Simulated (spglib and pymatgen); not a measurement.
## BaNd(SnS$_{3}$)$_{2}$: a form to analyse

The cell below is in an arbitrary setting: basis, origin, orientation and order of atoms are not standard.

```cif
data_Ba4Nd4S24Sn8
_chemical_formula_sum 'Ba4 Nd4 S24 Sn8'
_space_group_name_H-M_alt 'P 1'
_space_group_IT_number 1
_cell_length_a 12.74223
_cell_length_b 23.57727
_cell_length_c 23.92239
_cell_angle_alpha 170.256
_cell_angle_beta 115.156
_cell_angle_gamma 60.930
loop_
_space_group_symop_operation_xyz
  'x, y, z'
loop_
_atom_site_label
_atom_site_type_symbol
_atom_site_fract_x
_atom_site_fract_y
_atom_site_fract_z
_atom_site_occupancy
Ba1 Ba 0.69728 0.65530 0.77224 1
Ba2 Ba 0.04028 0.46930 0.42924 1
Ba3 Ba 0.19178 0.60120 0.27774 1
Ba4 Ba 0.41558 0.65360 0.05394 1
Nd1 Nd 0.36408 0.18720 0.10544 1
Nd2 Nd 0.10448 0.20640 0.36504 1
Nd3 Nd 0.09378 0.91840 0.37574 1
Nd4 Nd 0.75598 0.09400 0.71354 1
S1 S 0.80778 0.28510 0.16174 1
S2 S 0.96388 0.33930 0.00564 1
S3 S 0.43518 0.81350 0.53434 1
S4 S 0.14048 0.74730 0.82904 1
S5 S 0.93758 0.23510 0.53194 1
S6 S 0.55438 0.04380 0.91514 1
S7 S 0.63138 0.13790 0.33814 1
S8 S 0.18568 0.86640 0.78384 1
S9 S 0.17598 0.23220 0.79354 1
S10 S 0.92078 0.76870 0.54874 1
S11 S 0.27368 0.88780 0.69584 1
S12 S 0.84438 0.60310 0.62514 1
S13 S 0.89418 0.67400 0.07534 1
S14 S 0.63018 0.82380 0.33934 1
S15 S 0.66838 0.62560 0.30114 1
S16 S 0.20808 0.35090 0.76144 1
S17 S 0.88958 0.04860 0.57994 1
S18 S 0.92768 0.88240 0.04184 1
S19 S 0.23448 0.46620 0.73504 1
S20 S 0.55388 0.42050 0.41564 1
S21 S 0.37718 0.03750 0.09234 1
S22 S 0.40378 0.52020 0.06574 1
S23 S 0.57038 0.04310 0.39914 1
S24 S 0.38858 0.87540 0.08094 1
Sn1 Sn 0.70158 0.32250 0.26794 1
Sn2 Sn 0.65758 0.51860 0.81194 1
Sn3 Sn 0.04938 0.63360 0.92014 1
Sn4 Sn 0.42418 0.93140 0.54534 1
Sn5 Sn 0.38758 0.45050 0.58194 1
Sn6 Sn 0.64778 0.03820 0.82174 1
Sn7 Sn 0.77318 0.73340 0.19634 1
Sn8 Sn 0.05318 0.12600 0.91634 1
```

Reduce this cell to its standard setting and name the space group.

Orthorhombic, point group mm2, Pearson symbol oP40; the primitive cell holds 40 atoms. Sites, in one of the equivalent choices of origin:

Space group Pmc2₁ (No. 26); a = 4.0488 Å, b = 20.2464 Å, c = 12.0819 Å, α = β = γ = 90.00°

```tsv
atom	site	symmetry	x	y	z
Ba	2b	m..	0.5000	0.0785	0.8182
Ba	2b	m..	0.5000	0.3619	0.2531
Nd	2b	m..	0.5000	0.1202	0.1837
Nd	2b	m..	0.5000	0.5811	0.3743
Sn	2b	m..	0.5000	0.7451	0.1021
Sn	2a	m..	0.0000	0.0930	0.4940
Sn	2a	m..	0.0000	0.2481	0.0007
Sn	2a	m..	0.0000	0.5755	0.0481
S	2b	m..	0.5000	0.0164	0.5602
S	2b	m..	0.5000	0.1671	0.4209
S	2b	m..	0.5000	0.5071	0.0961
S	2b	m..	0.5000	0.7416	0.3786
S	2a	m..	0.0000	0.0433	0.2966
S	2a	m..	0.0000	0.1210	0.0061
S	2a	m..	0.0000	0.1618	0.6690
S	2a	m..	0.0000	0.2304	0.2035
S	2a	m..	0.0000	0.3176	0.4522
S	2a	m..	0.0000	0.3721	0.0354
S	2a	m..	0.0000	0.4771	0.3525
S	2a	m..	0.0000	0.6371	0.2307
```

Coordinates from mp-1195589 of the Materials Project (computed, not measured). (spglib and pymatgen; tolerance 0.01 Å.)
